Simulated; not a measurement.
# The potential step between two gates: 2H-WSe2 under 1T-CrSTe, AB

Two oppositely charged gates put a neutral stack in a displacement field D. The voltage between them is D/ε₀ times an electrical distance, shorter than the real one because the stack screens.

**Method.** Plane waves with PAW datasets (the program's set soft_2), LDA; isolated slab, charged sheets 4 Å from the outer atoms behind model barriers, atoms held. Voltages count from the uncharged case.

```tsv
run	D/ε₀ (V/nm)	step in an electron's potential, upper less lower gate (eV)
run 1	−3.619	−2.462
run 2	−1.810	−1.231
run 3	0.000	0.000
run 4	1.810	1.229
run 5	3.619	2.454
run 6	5.428	?
```

**Question.** What value belongs in the row marked “?”, and how far can the other rows tell?

A least-squares line through the 5 rows shown has slope 0.6793 and intercept −0.0020; no row lies more than 0.002 eV off it. The size of the slope, 0.679 nm, is the electrical distance; the sheets are 1.769 nm apart, and screening reaches beyond the outer atoms. At 5.428 it gives 0.6793 × 5.428 + (−0.0020) = 3.685 eV, beyond the rows fitted. Rounding and scatter of the rows alone allow about ±0.004 eV there.

The run itself gives 3.674 eV: a miss of −0.011 eV, or 0.3 % of the value. Screening stays linear to within 1 % over this range.

Caveats: The gates are model sheets, not atoms. Spin-orbit coupling is left out, which changes the bands of elements this heavy.

Wall times in the study that this comes from, which may hold more runs than are used here (LDA, spin-polarised, CrTeWSe2S, 6 atoms, cutoff 420 eV), all on 4 threads of Arm Neoverse V2, shared host:

| run | k-mesh | runs | wall time |
| --- | --- | --- | --- |
| cell relaxation | 12×12×1 | 1 | 5.2 min |
| SCF, bands and DOS | 24×24×1 | 3 | 7.7 to 11 min each |
| SCF and bands | 24×24×1 | 3 | 7.3 to 12 min each |

[Logs are printed without paths, hosts, clocks, repeated set-up lines and the standing remarks that a program may print on its own settings, such as how far it seeks lower states.]
